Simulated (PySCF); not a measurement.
Gas-phase reaction: 4 NH₃ + N₂ + 3 Si₂H₆ ⇌ 6 H₃SiNH₂

Computed with PySCF and rigid-rotor harmonic-oscillator thermochemistry at 1 bar. † marks an energy on the PBE0/def2-TZVP geometry and frequencies; other levels use their own. CCSD(T) freezes the core. 6-31G* has spherical d functions here. All species are closed-shell singlets. H₃SiNH₂: computed as isolated molecules; such fragments, hydroxides, amides, oligomers or adducts are transient or little studied in the gas. CCSD(T) isn't extrapolated to the basis-set limit.

HF/6-31G* gives ΔH°(298 K) = -267 kJ.

What do M06-2X/def2-TZVP†, CCSD(T)/def2-TZVPP†, PBE0/def2-SVP† give?

M06-2X/def2-TZVP†: -383 kJ; CCSD(T)/def2-TZVPP†: -306 kJ; PBE0/def2-SVP†: -296 kJ. For scale, ΔH°(298 K) is -267 kJ at this level, -353 kJ at ωB97M-V/def2-TZVP†, and runs from -397 to -233 kJ over the 19 levels computed († marks an energy on the PBE0/def2-TZVP geometry).
